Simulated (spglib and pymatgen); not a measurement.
# Ce2SeO2: a form to analyse

This cell was written in a non-standard basis with a shifted origin.

```
CELL_PARAMETERS angstrom
      0.00000     0.00000     7.10533
      2.01201     3.48489     7.10533
     -4.02401     0.00000     0.00000
ATOMIC_POSITIONS crystal
  Ce 0.25090 0.79250 0.66551
  Ce 0.16271 0.45916 0.99884
  O  0.91527 0.79250 0.66551
  O  0.49834 0.45916 0.99884
  Se 0.20680 0.12583 0.33218
```

Problem. Reduce this cell to its standard setting and name the space group.

Solution. Trigonal, point group -3m, Pearson symbol hP5; the primitive cell holds 5 atoms. Sites, in one of the equivalent choices of origin:

Space group P-3m1 (No. 164); a = b = 4.024 Å, c = 7.105 Å, α = β = 90.00°, γ = 120.00°

| atom | site | symmetry | x | y | z |
|---|---|---|---|---|---|
| Ce | 2d | 3m. | 0.3333 | 0.6667 | 0.2108 |
| Se | 1b | -3m. | 0.0000 | 0.0000 | 0.5000 |
| O | 2d | 3m. | 0.6667 | 0.3333 | 0.1249 |

Coordinates from mp-754640 of the Materials Project (computed, not measured). By spglib and pymatgen, symprec 0.01 Å.
